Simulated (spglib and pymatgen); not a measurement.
Space group P-1 (No. 2); a = 6.552 Å, b = 8.667 Å, c = 8.890 Å, α = 90.13°, β = 109.55°, γ = 102.26°

```json
[
 {"atom": "Sr", "site": "2i", "symmetry": "1", "x": "0.1093", "y": "0.8491", "z": "0.1801"},
 {"atom": "Sr", "site": "2i", "symmetry": "1", "x": "0.7693", "y": "0.4346", "z": "0.0649"},
 {"atom": "Sr", "site": "2i", "symmetry": "1", "x": "0.8561", "y": "0.1355", "z": "0.3569"},
 {"atom": "Sr", "site": "2i", "symmetry": "1", "x": "0.3694", "y": "0.2979", "z": "0.2674"},
 {"atom": "Sr", "site": "2i", "symmetry": "1", "x": "0.3825", "y": "0.3021", "z": "0.6678"},
 {"atom": "Fe", "site": "1f", "symmetry": "-1", "x": "0.5000", "y": "0.0000", "z": "0.5000"},
 {"atom": "Fe", "site": "2i", "symmetry": "1", "x": "0.1005", "y": "0.5296", "z": "0.4079"},
 {"atom": "Fe", "site": "2i", "symmetry": "1", "x": "0.5861", "y": "0.8928", "z": "0.0206"},
 {"atom": "N", "site": "2i", "symmetry": "1", "x": "0.2382", "y": "0.0690", "z": "0.4312"},
 {"atom": "N", "site": "2i", "symmetry": "1", "x": "0.6790", "y": "0.7137", "z": "0.0445"},
 {"atom": "N", "site": "2i", "symmetry": "1", "x": "0.7063", "y": "0.1064", "z": "0.0408"},
 {"atom": "N", "site": "2i", "symmetry": "1", "x": "0.1977", "y": "0.5564", "z": "0.2387"},
 {"atom": "N", "site": "2i", "symmetry": "1", "x": "0.2001", "y": "0.5596", "z": "0.6316"}
]
```

Q: Which reflections appear in the electron diffraction pattern down [011]?

A: one of each Friedel pair, out to 0.61 1/Å (kinematic intensities, thin crystal, no double diffraction; above 0.5 % of the strongest):

```
hkl     g (1/Å)  d (Å)  I (%)
------  -------  -----  -----
100       0.166  6.014    0.8
1 -1 1    0.242  4.134    1.9
0 2 -2    0.323  3.094    0.7
200       0.333  3.007    7.1
1 2 -2    0.350  2.856    100
1 -2 2    0.376  2.658    4.7
2 -1 1    0.382  2.615    2.1
2 -2 2    0.484  2.067    1.0
0 3 -3    0.485  2.063     15
1 3 -3    0.498  2.007    3.8
300       0.499  2.005    2.1
1 -3 3    0.526  1.900    5.7
3 -1 1    0.538  1.860    7.3
2 3 -3    0.563  1.776    2.2
3 2 -2    0.570  1.755    2.7
2 -3 3    0.612  1.635     13
```

Coordinates from mp-28771 of the Materials Project (computed, not measured). Analysis: spglib and pymatgen, 0.01 Å.
